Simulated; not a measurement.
Spectroscopic constants of CdN, multiplicity 4 (lowest of 2S+1 = 2, 4 at CCSD(T)/def2-TZVPP on PBE0 minima; our sources give no spin for the ground state, which may be another). No spin–orbit coupling.

Seven points along R, fitted to fifth degree in 1/R; most abundant isotopes. In def2 and cc sets the state is the lowest found near the PBE0 minimum, followed along R.

Run with an electronic-structure code (Gaussian basis) for Hartree–Fock, density functionals and correlated methods.  In def2 rows elements past Kr take small-core potentials, without spin–orbit coupling.

Energies at B97M-V/def2-TZVPP:

```tsv
R (Å)	E (hartree)
2.190475	-222.37836542
2.249359	-222.37990832
2.303532	-222.38081469
2.364771	-222.38141589
2.426010	-222.38170604
2.496671	-222.38179384
2.579108	-222.38170793
```

Task: With a reduced mass of 12.4700 u, find the minimum, the force constant and the constants.

Result: A fifth-degree polynomial in 1/R puts the minimum at r_e = 2.4943 Å with force constant 13.4 N/m. Then ω_e = (1/2πc)√(k/μ) = 135 cm⁻¹ and B_e = h/(8π²cμr_e²) = 0.2173 cm⁻¹; the cubic and quartic terms give α_e = 0.013 and ω_e x_e = 14 cm⁻¹.

The program is a quantum-chemistry and plane-wave code.
